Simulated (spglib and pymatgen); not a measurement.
# SmGa₃ in P6₃/mmc

Space group P6₃/mmc (No. 194); a = b = 6.3824 Å, c = 4.5063 Å, α = β = 90.00°, γ = 120.00°

```json
[
 {"atom": "Sm", "site": "2d", "symmetry": "-6m2", "x": "0.6667", "y": "0.3333", "z": "0.2500"},
 {"atom": "Ga", "site": "6h", "symmetry": "mm2", "x": "0.1421", "y": "0.2843", "z": "0.2500"}
]
```

Question: What layers does a cut along (100) meet, and what is the surface unit cell?

Answer: Surface mesh 4.506 Å × 6.382 Å, angle 90.0°, area 28.76 Å². The stacking repeats (up to a lateral shift) every 5.527 Å. Layers (atoms within 0.1 Å grouped), per mesh:

```json
[
 {"layer": "1", "height (Å)": "0.00", "atoms": "Sm", "gap to next (Å)": "0.27"},
 {"layer": "2", "height (Å)": "0.27", "atoms": "Ga", "gap to next (Å)": "0.79"},
 {"layer": "3", "height (Å)": "1.06", "atoms": "Ga2", "gap to next (Å)": "1.57"},
 {"layer": "4", "height (Å)": "2.63", "atoms": "Ga2", "gap to next (Å)": "0.79"},
 {"layer": "5", "height (Å)": "3.41", "atoms": "Ga", "gap to next (Å)": "0.27"},
 {"layer": "6", "height (Å)": "3.68", "atoms": "Sm", "gap to next (Å)": "1.84"}
]
```

Coordinates from mp-867143 of the Materials Project (computed, not measured). By spglib and pymatgen, symprec 0.01 Å.
